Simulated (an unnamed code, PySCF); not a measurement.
Spin states of H2Ti (SMILES [TiH2]), each relaxed with B3LYP-D3(BJ)/def2-TZVP.
State 1 (charge 0, multiplicity 3):
```xyz
3

Ti     0.3106     0.0893     0.4383
H      0.0658    -1.5374    -0.1783
H     -0.4096     1.4955    -0.3304
```
State 2 (charge 0, multiplicity 1):
```json
[
 {"atom": "Ti", "x (Å)": "0.3494", "y (Å)": "0.0980", "z (Å)": "0.4939"},
 {"atom": "H", "x (Å)": "0.0274", "y (Å)": "-1.4214", "z (Å)": "-0.2125"},
 {"atom": "H", "x (Å)": "-0.4099", "y (Å)": "1.3708", "z (Å)": "-0.3518"}
]
```

Singlets are restricted, other states unrestricted; no spin–orbit coupling, no relativity up to Kr; see below for the cores. The largest T1 diagnostic is 0.116.

Run with the unnamed code (Gaussian basis) for Hartree–Fock, density functionals and correlated methods; PySCF for the dispersion terms. Each number belongs to the level named beside it.

Task: One of these levels gives 26.19 kcal/mol for the energy of the multiplicity-1 state less that of the multiplicity-3 state. Which?
(A) PBE/def2-TZVPP
(B) r2SCAN-D3(BJ)/def2-TZVPP
(C) BLYP-D3(BJ)/def2-TZVPP

Result: A, PBE/def2-TZVPP. The others give 23.56 (BLYP-D3(BJ)/def2-TZVPP), 33.61 (r2SCAN-D3(BJ)/def2-TZVPP)

The unnamed code is a first-principles code.
